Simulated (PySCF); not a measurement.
Gas-phase reaction: 2 SnCl₃ + SnF₄ = 3 SnCl₂ + 2 F₂

Computed with PySCF and rigid-rotor harmonic-oscillator thermochemistry at 1 bar. † marks an energy on the PBE0/def2-TZVP geometry and frequencies. MP2 and CCSD(T) freeze the core. Open shells (unrestricted): SnCl₃ (multiplicity 2); the rest are closed-shell singlets. Sn: scalar-relativistic def2 core potential, no spin-orbit coupling. SnCl₃: computed as isolated molecules; such fragments, hydroxides, amides, oligomers or adducts are transient or little studied in the gas. MP2 isn't extrapolated to the basis-set limit. CCSD(T) isn't extrapolated to the basis-set limit.

CCSD(T)/def2-SVP† gives ΔH°(298 K) = 941 kJ.

Q: What do M06-2X/def2-TZVP†, MP2/def2-SVP†, BLYP/def2-TZVP† give?

A: M06-2X/def2-TZVP†: 1076 kJ; MP2/def2-SVP†: 1046 kJ; BLYP/def2-TZVP†: 847 kJ. For scale, ΔH°(298 K) is 941 kJ at this level, 971 kJ at ωB97M-V/def2-TZVP†, and runs from 443 to 1102 kJ over the 17 levels computed.
